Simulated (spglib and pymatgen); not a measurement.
TaNiP in Pnma

Space group Pnma (No. 62); a = 6.0879 Å, b = 3.5588 Å, c = 7.0680 Å, α = β = γ = 90.00°

| atom | site | symmetry | x | y | z |
|---|---|---|---|---|---|
| Ta | 4c | .m. | 0.0214 | 0.2500 | 0.1652 |
| Ni | 4c | .m. | 0.1506 | 0.2500 | 0.5699 |
| P | 4c | .m. | 0.2160 | 0.7500 | 0.3772 |

Q: How many optical modes are there at Γ, of which symmetry, and which show in IR and Raman spectra?

A: Point group mmm, 12 atoms in the primitive cell, 36 modes. Γ = 6Ag + 3B1g + 6B2g + 3B3g + 3Au + 6B1u + 3B2u + 6B3u. Acoustic: B1u + B2u + B3u. IR active: 5B1u + 2B2u + 5B3u. Raman active: 6Ag + 3B1g + 6B2g + 3B3g. Silent: 3Au. (Labels as in phonopy's character tables, standard setting.)

Q: Can this crystal be polar, piezoelectric or chiral, and how many independent tensor components has it?

A: 
* **Point group**: mmm
* **Centre of inversion**: yes
* **Chiral (Sohncke) group**: no
* **Spontaneous polarisation**: forbidden
* **Dielectric tensor**: 3 independent; non-zero ε11, ε22, ε33
* **Piezoelectric tensor**: all zero
* **Elastic tensor**: 9 independent; non-zero C11, C12, C13, C22, C23, C33, C44, C55, C66

(Cartesian frame: a along x, b in the xy plane; Voigt indices.)

Structure: Materials Project mp-1102041, relaxed with DFT. By spglib and pymatgen, symprec 0.01 Å.
